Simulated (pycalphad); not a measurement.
Computed with pycalphad from the COST 507 light-alloy database (1999), at 1 atm. No gas phase is included, though pure Mg would boil below 1377 °C. These are 1990s assessments: newer ones move some temperatures and phases. Kinetics are ignored, which matters at the lower temperatures.

Molar enthalpy of Al-0.2288Mg-4.614Mn (wt.%) in equilibrium (SER reference):

```
T (°C)  H (kJ/mol)           phases
------  ----------  ---------------
1377         50.27           LIQUID
1297         47.69           LIQUID
1217         45.12           LIQUID
1137         42.56           LIQUID
1057         39.99           LIQUID
977          37.43           LIQUID
897          34.87           LIQUID
817          32.32           LIQUID
777          31.04           LIQUID
737          29.76           LIQUID
657          25.28   LIQUID + AL6MN
617          14.14   FCC_A1 + AL6MN
577          12.74   FCC_A1 + AL6MN
497          10.14   FCC_A1 + AL6MN
417           7.68  FCC_A1 + AL12MN
337           5.36  FCC_A1 + AL12MN
257           3.13  FCC_A1 + AL12MN
177           0.98  FCC_A1 + AL12MN
97           -1.10  FCC_A1 + AL12MN
```

Cooling from 737 °C to 617 °C, across the freezing range, releases 15.6 kJ/mol, or 565 J/g. The slope is 32 J/(mol K) in the liquid and 35 J/(mol K) just below the solidus, where it includes any heat of precipitation. Liquidus 716 °C, solidus 654 °C. Changes were sought between steps of 40 K, so a narrower field can be missed.

Database names, with the compositions (at.%) that they take in these runs: AL6MN: Al 86 Mn 14; AL12MN: Al 92 Mn 8. FCC_A1 is fcc.
